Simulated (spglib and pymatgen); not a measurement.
```yaml
crystal:
  lattice:
    - [-2.62677, 2.62677, 5.22157]
    - [2.62677, -2.62677, 5.22157]
    - [2.62677, 2.62677, -5.22157]
  atoms:
    - { symbol: Pr, position: [0.75000, 0.25000, 0.50000] }
    - { symbol: Pr, position: [0.25000, 0.75000, 0.50000] }
    - { symbol: Pr, position: [0.50000, 0.50000, 0.00000] }
    - { symbol: Pm, position: [0.00000, 0.00000, 0.00000] }
```

Problem. Give it as an XYZ file.

Solution. 
```xyz
4
Lattice="-2.6268 2.6268 5.2216 2.6268 -2.6268 5.2216 2.6268 2.6268 -5.2216" Properties=species:S:1:pos:R:3 pbc="T T T"
Pr     0.0000     2.6268     2.6108
Pr     2.6268     0.0000     2.6108
Pr     0.0000     0.0000     5.2216
Pm     0.0000     0.0000     0.0000
```

Structure: Materials Project mp-1186635, relaxed with DFT. (spglib and pymatgen; tolerance 0.01 Å.)
